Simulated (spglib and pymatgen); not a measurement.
A powder of LiCl is hexagonal.

Simulated powder pattern, Cu Kα, λ = 1.54184 Å (kinematic, ideal powder, no thermal factors, no anomalous dispersion; the 18 strongest lines at most, above 1 %, up to 2θ = 90°):

```json
[
 {"2θ (°)": "26.22", "I/Imax (%)": "38"},
 {"2θ (°)": "28.07", "I/Imax (%)": "33"},
 {"2θ (°)": "29.81", "I/Imax (%)": "100"},
 {"2θ (°)": "38.79", "I/Imax (%)": "19"},
 {"2θ (°)": "46.26", "I/Imax (%)": "27"},
 {"2θ (°)": "50.77", "I/Imax (%)": "27"},
 {"2θ (°)": "53.95", "I/Imax (%)": "4.0"},
 {"2θ (°)": "54.99", "I/Imax (%)": "23"},
 {"2θ (°)": "56.01", "I/Imax (%)": "13"},
 {"2θ (°)": "61.91", "I/Imax (%)": "4.0"},
 {"2θ (°)": "71.11", "I/Imax (%)": "9.3"},
 {"2θ (°)": "73.75", "I/Imax (%)": "3.0"},
 {"2θ (°)": "75.50", "I/Imax (%)": "10"},
 {"2θ (°)": "77.25", "I/Imax (%)": "5.7"},
 {"2θ (°)": "80.67", "I/Imax (%)": "3.7"},
 {"2θ (°)": "80.69", "I/Imax (%)": "6.7"},
 {"2θ (°)": "85.75", "I/Imax (%)": "4.2"},
 {"2θ (°)": "89.13", "I/Imax (%)": "11"}
]
```

Q: What lattice and cell parameters give these lines?

A: Centring P, a = 3.9249 Å, b = 3.9249 Å, c = 6.3572 Å, α = 90.00°, β = 90.00°, γ = 120.00°. Lines: 26.22° (1 0 -1 0), 28.07° (0002), 29.81° (1 0 -1 1), 38.79° (1 0 -1 2), 46.26° (1 1 -2 0), 50.77° (1 0 -1 3), 53.95° (2 0 -2 0), 54.99° (1 1 -2 2), 56.01° (2 0 -2 1), 61.91° (2 0 -2 2), 71.11° (2 0 -2 3), 73.75° (2 1 -3 0), 75.50° (2 1 -3 1), 77.25° (1 1 -2 4), 80.67° (2 1 -3 2), 80.69° (1 0 -1 5), 85.75° (3 0 -3 0), 89.13° (2 1 -3 3). The structure behind the pattern has space group P6₃mc (No. 186); the lines alone need not fix it.

The structure is the DFT-relaxed one (GGA, GGA+U or r2SCAN) of Materials Project entry mp-1185319. (spglib and pymatgen; tolerance 0.01 Å.)
